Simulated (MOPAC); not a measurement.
Job for MOPAC: PM7 on C2H6O2Si (SMILES COC(=O)[SiH3]).

```
PM7 1SCF PRECISE CHARGE=0 THREADS=1
C2H6O2Si

C     -2.02728640 1     0.01085698 1    -0.42193154 1
O     -0.64003718 1     0.37059643 1    -0.57983348 1
C      0.23585771 1    -0.29512850 1     0.20070072 1
O     -0.09075359 1    -1.14480766 1     0.99245066 1
Si     2.06529281 1     0.23414779 1    -0.06287963 1
H     -2.57226448 1     0.63887997 1    -1.12036735 1
H     -2.17310770 1    -1.04310897 1    -0.65456797 1
H     -2.35203655 1     0.19782769 1     0.60072685 1
H      2.80556559 1    -0.97494309 1    -0.47937747 1
H      2.56603578 1     0.71113655 1     1.24288367 1
H      2.18273406 1     1.29454282 1    -1.08484994 1
```

The log:

```
*******************************************************************************
 **                                                                           **
 **                              MOPAC v23.2.5                                **
 **                                                                           **
 *******************************************************************************
 ** MOPAC's Digital Object Identifier: https://doi.org/10.5281/zenodo.6511958 **
 **                                                                           **
 ** Please cite the open-source release paper for use of this MOPAC version:  **
 ** J. E. Moussa and J. J. P. Stewart (2026)                                  **
 ** MOPAC: An open-source semiempirical molecular orbital program             **
 ** J. Open Source Softw., 11(119), 8025, https://doi.org/10.21105/joss.08025 **
 *******************************************************************************

                              PM7 CALCULATION RESULTS

 *******************************************************************************
 *  PM7        - The PM7 Hamiltonian to be used
 *
 *
 *
 *                 CHARGE ON SYSTEM = 0
 *
 *
 *
 *  PRECISE    - TIGHTER CRITERIA TO BE USED
 *  1SCF       - DO 1 SCF AND THEN STOP
 *  THREADS=1  - MULTI-THREADING NOT USED
 *  T=         - A TIME OF 172800.0 SECONDS REQUESTED
 *  DUMP=N     - RESTART FILE WRITTEN EVERY 7200.0 SECONDS REQUESTED
 *******************************************************************************
PM7 1SCF PRECISE CHARGE=0 THREADS=1
 C2H6O2Si

   ATOM   CHEMICAL          X               Y               Z
  NUMBER   SYMBOL      (ANGSTROMS)     (ANGSTROMS)     (ANGSTROMS)

     1       C         -2.02728640  *   0.01085698  *  -0.42193154  *
     2       O         -0.64003718  *   0.37059643  *  -0.57983348  *
     3       C          0.23585771  *  -0.29512850  *   0.20070072  *
     4       O         -0.09075359  *  -1.14480766  *   0.99245066  *
     5      Si          2.06529281  *   0.23414779  *  -0.06287963  *
     6       H         -2.57226448  *   0.63887997  *  -1.12036735  *
     7       H         -2.17310770  *  -1.04310897  *  -0.65456797  *
     8       H         -2.35203655  *   0.19782769  *   0.60072685  *
     9       H          2.80556559  *  -0.97494309  *  -0.47937747  *
    10       H          2.56603578  *   0.71113655  *   1.24288367  *
    11       H          2.18273406  *   1.29454282  *  -1.08484994  *



          CARTESIAN COORDINATES

    NO.       ATOM           X           Y           Z

     1         C         -2.0273      0.0109     -0.4219
     2         O         -0.6400      0.3706     -0.5798
     3         C          0.2359     -0.2951      0.2007
     4         O         -0.0908     -1.1448      0.9925
     5        Si          2.0653      0.2341     -0.0629
     6         H         -2.5723      0.6389     -1.1204
     7         H         -2.1731     -1.0431     -0.6546
     8         H         -2.3520      0.1978      0.6007
     9         H          2.8056     -0.9749     -0.4794
    10         H          2.5660      0.7111      1.2429
    11         H          2.1827      1.2945     -1.0848

 General Reference for PM7:
 "Optimization of Parameters for Semiempirical Methods VI: More Modifications to the
 NDDO Approximations and Re-optimization of Parameters", J. J. P. Stewart, J. Mol. Mod., 1:32, 19 (2013)
 https://link.springer.com/article/10.1007/s00894-012-1667-x

           Empirical Formula: C2 H6 O2 Si  =    11 atoms



      MOLECULAR POINT GROUP   :   Cs


      RHF CALCULATION, NO. OF DOUBLY OCCUPIED LEVELS = 15


 -------------------------------------------------------------------------------
 PM7 1SCF PRECISE CHARGE=0 THREADS=1
 C2H6O2Si



     1SCF WAS SPECIFIED, SO BFGS WAS NOT USED
     SCF FIELD WAS ACHIEVED


                              PM7 CALCULATION
                                                       MOPAC v23.2.5 Linux




          FINAL HEAT OF FORMATION =        -84.21254 KCAL/MOL =    -352.34526 KJ/MOL


          COSMO AREA              =        133.38 SQUARE ANGSTROMS
          COSMO VOLUME            =        122.56 CUBIC ANGSTROMS

          IONIZATION POTENTIAL    =         10.385025 EV
          HOMO LUMO ENERGIES (EV) =        -10.385  0.299
          NO. OF FILLED LEVELS    =         15
          MOLECULAR WEIGHT        =         90.1537         POINT GROUP:  Cs

          MOLECULAR DIMENSIONS (Angstroms)

            Atom       Atom       Distance
            H    10    H     6     5.65617
            O     4    H    11     3.73162
            H     8    H     9     2.96998


          SCF CALCULATIONS        =          1





   ATOM   CHEMICAL          X               Y               Z
  NUMBER   SYMBOL      (ANGSTROMS)     (ANGSTROMS)     (ANGSTROMS)

     1       C         -2.02728640  *   0.01085698  *  -0.42193154  *
     2       O         -0.64003718  *   0.37059643  *  -0.57983348  *
     3       C          0.23585771  *  -0.29512850  *   0.20070072  *
     4       O         -0.09075359  *  -1.14480766  *   0.99245066  *
     5      Si          2.06529281  *   0.23414779  *  -0.06287963  *
     6       H         -2.57226448  *   0.63887997  *  -1.12036735  *
     7       H         -2.17310770  *  -1.04310897  *  -0.65456797  *
     8       H         -2.35203655  *   0.19782769  *   0.60072685  *
     9       H          2.80556559  *  -0.97494309  *  -0.47937747  *
    10       H          2.56603578  *   0.71113655  *   1.24288367  *
    11       H          2.18273406  *   1.29454282  *  -1.08484994  *

                             CARTESIAN COORDINATES

   1    C       -2.027286400     0.010856980    -0.421931540
   2    O       -0.640037180     0.370596430    -0.579833480
   3    C        0.235857710    -0.295128500     0.200700720
   4    O       -0.090753590    -1.144807660     0.992450660
   5   Si        2.065292810     0.234147790    -0.062879630
   6    H       -2.572264480     0.638879970    -1.120367350
   7    H       -2.173107700    -1.043108970    -0.654567970
   8    H       -2.352036550     0.197827690     0.600726850
   9    H        2.805565590    -0.974943090    -0.479377470
  10    H        2.566035780     0.711136550     1.242883670
  11    H        2.182734060     1.294542820    -1.084849940


           Empirical Formula: C2 H6 O2 Si  =    11 atoms



      MOLECULAR POINT GROUP   :   Cs


                  EIGENVALUES
 -31.38826 -29.97460 -25.25287 -21.72706 -18.47529 -16.51159 -16.16537 -15.85560
 -13.94067 -13.64092 -13.03315 -12.93961 -12.62750 -11.21384 -10.38502   0.29910
   0.87092   1.82254   2.14303   2.37824   4.19673   5.19825   5.44177   5.56006
   6.13321   7.09493  20.18859  20.26550  20.98066  21.01404  21.05212


              NET ATOMIC CHARGES AND DIPOLE CONTRIBUTIONS

  ATOM NO.   TYPE          CHARGE      No. of ELECS.   s-Pop       p-Pop       d-Pop
    1          C          -0.186454        4.1865     1.08205     3.10440
    2          O          -0.391095        6.3911     1.86691     4.52418
    3          C           0.419614        3.5804     1.21013     2.37025
    4          O          -0.492993        6.4930     1.87341     4.61959
    5         Si           0.082647        3.9174     0.92746     2.86821     0.12168
    6          H           0.145352        0.8546     0.85465
    7          H           0.140847        0.8592     0.85915
    8          H           0.140817        0.8592     0.85918
    9          H           0.047413        0.9526     0.95259
   10          H           0.047437        0.9526     0.95256
   11          H           0.046414        0.9536     0.95359
 DIPOLE           X         Y         Z       TOTAL
 POINT-CHG.     1.381     1.606    -1.390     2.534
 HYBRID        -1.001    -0.366     0.220     1.088
 SUM            0.381     1.240    -1.170     1.747


          ATOMIC ORBITAL ELECTRON POPULATIONS

     Atom    s        px        py        pz      x^2-y^2     xz        z^2       yz        xy
    1  C   1.08205   0.80809   1.14124   1.15507
    2  O   1.86691   1.25306   1.63642   1.63470
    3  C   1.21013   0.90121   0.74361   0.72543
    4  O   1.87341   1.80729   1.39107   1.42123
    5 Si   0.92746   0.78479   1.03451   1.04890   0.02802   0.01777   0.02204   0.02756   0.02628
    6  H   0.85465
    7  H   0.85915
    8  H   0.85918
    9  H   0.95259
   10  H   0.95256
   11  H   0.95359

 **********************
 *                    *
 * JOB ENDED NORMALLY *
 *                    *
 **********************




 == MOPAC DONE ==
```

The run finished.

Cost: about 0.04 core-seconds (a rough figure).
